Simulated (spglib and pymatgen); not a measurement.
```cif
data_Ce8O8Se6
_chemical_formula_sum 'Ce8 Se6 O8'
_space_group_name_H-M_alt 'Amm2'
_space_group_IT_number 38
_space_group_name_Hall 'A 2 -2'
_cell_length_a 8.60952
_cell_length_b 3.95099
_cell_length_c 12.65834
_cell_angle_alpha 90.000
_cell_angle_beta 90.000
_cell_angle_gamma 90.000
loop_
_atom_site_label
_atom_site_type_symbol
_atom_site_symmetry_multiplicity
_atom_site_Wyckoff_symbol
_atom_site_fract_x
_atom_site_fract_y
_atom_site_fract_z
_atom_site_occupancy
Ce1 Ce 4 c 0.23924 0.00000 0.68764 1
Ce2 Ce 2 b 0.50000 0.50000 0.51105 1
Ce3 Ce 2 a 0.00000 0.00000 0.99752 1
Se1 Se 4 c 0.33232 0.00000 0.36377 1
Se2 Se 2 a 0.00000 0.00000 0.30675 1
O1 O 2 a 0.00000 0.00000 0.58768 1
O2 O 4 c 0.24680 0.00000 0.08960 1
O3 O 2 b 0.50000 0.50000 0.11709 1
```

Problem. Decompose the zone-centre vibrations into irreducible representations and say which are IR or Raman active.

Solution. Point group mm2, 11 atoms in the primitive cell, 33 modes. Γ = 11A1 + 3A2 + 11B1 + 8B2. Acoustic: A1 + B1 + B2. IR active: 10A1 + 10B1 + 7B2. Raman active: 10A1 + 3A2 + 10B1 + 7B2. Silent: none. (Labels as in phonopy's character tables, standard setting.)

Problem. Which tensor components does the point group allow?

Solution. 
```
Quantity                                                                                Value
------------------------  -------------------------------------------------------------------
Point group                                                                               mm2
Centre of inversion                                                                        no
Chiral (Sohncke) group                                                                     no
Spontaneous polarisation                                                allowed, components z
Dielectric tensor                                       3 independent; non-zero ε11, ε22, ε33
Piezoelectric tensor                          5 independent; non-zero d15, d24, d31, d32, d33
Elastic tensor            9 independent; non-zero C11, C12, C13, C22, C23, C33, C44, C55, C66
```

(Cartesian frame: a along x, b in the xy plane; Voigt indices.)

Structure: Materials Project mp-552177, relaxed with DFT. By spglib and pymatgen, symprec 0.01 Å.
